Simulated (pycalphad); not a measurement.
Phase fractions of Cu-9.1Y (at.%)

All values are pycalphad results on the COST 507 light-alloy database (1999) (1 atm), not direct measurements. The database dates from 1999; later assessments differ in places, in temperatures and in the compounds included. Amounts are mole fractions of atoms. Diffusion is slow at the low end, where real alloys seldom reach equilibrium.

| T (K) | LIQUID | FCC_A1 | CU6Y |
|---|---|---|---|
| 1200 | 1.000 | - | - |
| 1120 | - | 0.298 | 0.702 |
| 1040 | - | 0.307 | 0.693 |
| 960 | - | 0.317 | 0.683 |
| 880 | - | 0.326 | 0.674 |
| 800 | - | 0.336 | 0.664 |
| 720 | - | 0.346 | 0.654 |
| 640 | - | 0.356 | 0.644 |
| 560 | - | 0.366 | 0.634 |

Database names, with the compositions (at.%) that they take in these runs: CU6Y: Cu 86 Y 13. FCC_A1 is fcc.
